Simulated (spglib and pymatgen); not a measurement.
Space group P6₃/mmc (No. 194); a = b = 8.5148 Å, c = 8.0385 Å, α = β = 90.00°, γ = 120.00°

```tsv
atom	site	symmetry	x	y	z
Mg	2a	-3m.	0.0000	0.0000	0.0000
Mg	6h	mm2	0.0806	0.5403	0.2500
Mg	12k	.m.	0.3834	0.1917	0.0637
Rh	2d	-6m2	0.6667	0.3333	0.2500
Rh	6h	mm2	0.1208	0.2416	0.2500
```

Do the factor-group analysis of the Γ-point phonons.

Point group 6/mmm, 28 atoms in the primitive cell, 84 modes. Γ = 4A1g + 3A2g + 5B1g + B2g + 5E1g + 8E2g + A1u + 6A2u + 3B1u + 5B2u + 9E1u + 6E2u. Acoustic: A2u + E1u. IR active: 5A2u + 8E1u. Raman active: 4A1g + 5E1g + 8E2g. Silent: 3A2g + 5B1g + B2g + A1u + 3B1u + 5B2u + 6E2u. (Labels as in phonopy's character tables, standard setting.)

Coordinates from mp-30778 of the Materials Project (computed, not measured). Analysis: spglib and pymatgen, 0.01 Å.
